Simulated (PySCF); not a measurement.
Gas-phase reaction: 2 AlCl + 2 H2 + 2 Cl + N2 ⇌ 2 AlCl2NH2

Energies from PySCF, thermal terms from the rigid-rotor harmonic-oscillator model, ideal gas at 1 bar. † marks an energy on the PBE0/def2-TZVP geometry and frequencies; other levels use their own. MP2 freezes the core. 6-31G* has spherical d functions here. Open shells (unrestricted): Cl (multiplicity 2, electronic degeneracy 6); the rest are closed-shell singlets. Spin-orbit splitting is ignored; it lowers the true energy and changes the entropy of Cl. B3LYP is the form with VWN-RPA correlation. AlCl2NH2: computed as isolated molecules; such fragments, hydroxides, amides, oligomers or adducts are transient or little studied in the gas. MP2 isn't extrapolated to the basis-set limit; its ΔH°(298 K) is -1075.4 kJ in def2-SVP and -1156.9 kJ in def2-TZVPP. The harmonic model lacks anharmonicity and excited electronic states, which grow with temperature; levels with a mode under 35 cm⁻¹ are left out.

```
level              ΔE electronic, kJ  ΔH°(298 K), kJ  ΔS°(298 K), J/K  ΔG°(1800 K), kJ
-----------------  -----------------  --------------  ---------------  ---------------
B3LYP/def2-TZVP†               -1113           -1054             -599               23
HF/6-31G*                       -925            -862             -605              231
MP2/def2-TZVPP†                -1215           -1157             -599              -80
PBE/def2-SVP                   -1174           -1118             -596              -49
r2SCAN/def2-TZVP†              -1242           -1184             -599             -107
```
ΔH° is lowest at r2SCAN/def2-TZVP† and highest at HF/6-31G*. No reference value is set beside these.
